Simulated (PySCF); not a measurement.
Gas-phase reaction: 5 CH3CN → (CH3)2NH + 4 CH + 4 HCN

Energies from PySCF, thermal terms from the rigid-rotor harmonic-oscillator model, ideal gas at 1 bar. † marks an energy on the PBE0/def2-TZVP geometry and frequencies; other levels use their own. 6-31G* has spherical d functions here. Open shells (unrestricted): CH (multiplicity 2, electronic degeneracy 4); the rest are closed-shell singlets. Spin-orbit splitting is ignored; it lowers the true energy and changes the entropy of CH. B3LYP is the form with VWN-RPA correlation. The harmonic model lacks anharmonicity and excited electronic states, which grow with temperature; levels with a mode under 35 cm⁻¹ are left out. Internal rotation in (CH3)2NH is treated as a harmonic vibration of one conformer, which makes the entropy rough. Warning, spin contamination: CH (BLYP/def2-TZVP†, PBE/def2-TZVP†, PBE0/def2-QZVP†, PBE0/def2-SVP†, LDA/def2-TZVP†, ωB97M-V/def2-TZVP†).

```json
[
 {"level": "B3LYP/6-31G*", "ΔE electronic, kJ": "2643", "ΔH°(298 K), kJ": "2554", "ΔS°(298 K), J/K": "596", "ΔG°(1800 K), kJ": "1429"},
 {"level": "BLYP/def2-TZVP†", "ΔE electronic, kJ": "2566", "ΔH°(298 K), kJ": "2479", "ΔS°(298 K), J/K": "596", "ΔG°(1800 K), kJ": "1356"},
 {"level": "PBE/def2-TZVP†", "ΔE electronic, kJ": "2730", "ΔH°(298 K), kJ": "2644", "ΔS°(298 K), J/K": "596", "ΔG°(1800 K), kJ": "1521"},
 {"level": "PBE0/def2-QZVP†", "ΔE electronic, kJ": "2686", "ΔH°(298 K), kJ": "2599", "ΔS°(298 K), J/K": "596", "ΔG°(1800 K), kJ": "1476"},
 {"level": "PBE0/def2-SVP†", "ΔE electronic, kJ": "2747", "ΔH°(298 K), kJ": "2660", "ΔS°(298 K), J/K": "596", "ΔG°(1800 K), kJ": "1537"},
 {"level": "LDA/def2-TZVP†", "ΔE electronic, kJ": "3052", "ΔH°(298 K), kJ": "2966", "ΔS°(298 K), J/K": "596", "ΔG°(1800 K), kJ": "1843"},
 {"level": "ωB97M-V/def2-TZVP†", "ΔE electronic, kJ": "2620", "ΔH°(298 K), kJ": "2533", "ΔS°(298 K), J/K": "596", "ΔG°(1800 K), kJ": "1411"}
]
```
ΔH° is lowest at BLYP/def2-TZVP† and highest at LDA/def2-TZVP†. No reference value is set beside these.
